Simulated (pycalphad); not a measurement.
An equivalent pycalphad script:

```python
from pycalphad import Database, equilibrium, calculate, variables as v
import numpy as np
db = Database('COST507.tdb')
comps = ['AL', 'TA', 'VA']
phases = ['AL3M_D022', 'AL3TA2_H', 'AL3TA2_L', 'BCC_A2', 'FCC_A1', 'LIQUID', 'SIGMA']
eq = equilibrium(db, comps, phases, {v.X('TA'): 0.909, v.T: np.arange(3050, 499, -75), v.P: 101325, v.N: 1}, output=['HM', 'SM'])
```

Source of the numbers: pycalphad with the COST 507 light-alloy database (1999); pressure 1 atm. No gas phase is included, though pure Al would boil below 2777 °C. These are 1990s assessments: newer ones move some temperatures and phases. Phase fractions are per mole of atoms. Diffusion is slow at the low end, where real alloys seldom reach equilibrium.

Results at three of the temperatures:

```
T = 2525.00 K, P = 101325 Pa, N = 1 mol of atoms
G = -194627 J/mol, H = 62606 J/mol, S = 101.87 J/(mol K)  (SER reference)
chemical potentials (J/mol): Al -223621, Ta -191725
phase             fraction      x(Al)      x(Ta)
BCC_A2              0.8919     0.0654     0.9346
LIQUID              0.1081     0.3026     0.6974
```

```
T = 1700.00 K, P = 101325 Pa, N = 1 mol of atoms
G = -116334 J/mol, H = 33023 J/mol, S = 87.86 J/(mol K)  (SER reference)
chemical potentials (J/mol): Al -153265, Ta -112637
phase             fraction      x(Al)      x(Ta)
BCC_A2              0.8386     0.0564     0.9436
SIGMA               0.1614     0.2707     0.7293
```

```
T = 650.00 K, P = 101325 Pa, N = 1 mol of atoms
G = -36977 J/mol, H = 1748 J/mol, S = 59.58 J/(mol K)  (SER reference)
chemical potentials (J/mol): Al -97150, Ta -30953
phase             fraction      x(Al)      x(Ta)
BCC_A2              0.6653     0.0026     0.9974
SIGMA               0.3347     0.2667     0.7333
```

Changes of the phase set, refined by bisection:

```json
[
 {"T (°C)": "2115.8", "phases above": "bcc + liquid", "phases below": "bcc"},
 {"T (°C)": "1768.0", "phases above": "bcc", "phases below": "bcc + SIGMA"}
]
```

Database names, with the compositions (at.%) that they take in these runs: SIGMA: Ta 73 Al 27. BCC_A2 is bcc.
